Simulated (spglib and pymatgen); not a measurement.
HfTeSe: one structure

The cell below is in an arbitrary setting: basis, origin, orientation and order of atoms are not standard.

```xyz
6
Lattice="1.9420 3.3636 0.0000 5.8260 -3.3636 6.7696 0.0000 0.0000 -6.7696" Properties=species:S:1:pos:R:3 pbc="T T T"
Hf     6.7369     0.5757     4.7766
Hf     2.8529     0.5757    -1.9930
Se     4.7949    -0.5456     3.3263
Se     2.8529     2.8181    -3.4433
Te     4.7949     1.6969    -0.1722
Te     6.7369    -1.6668     6.5974
```

**Question.** Determine the space group and list the independent atoms.

**Answer.** Trigonal, point group 3m, Pearson symbol hP3; the primitive cell holds 3 atoms. Sites, in one of the equivalent choices of origin:

Space group P3m1 (No. 156); a = b = 3.8840 Å, c = 6.7696 Å, α = β = 90.00°, γ = 120.00°

```json
[
 {"atom": "Hf", "site": "1a", "symmetry": "3m.", "x": "0.0000", "y": "0.0000", "z": "0.9818"},
 {"atom": "Te", "site": "1c", "symmetry": "3m.", "x": "0.6667", "y": "0.3333", "z": "0.2507"},
 {"atom": "Se", "site": "1b", "symmetry": "3m.", "x": "0.3333", "y": "0.6667", "z": "0.7675"}
]
```

Coordinates from mp-1224271 of the Materials Project (computed, not measured). Analysis: spglib and pymatgen, 0.01 Å.
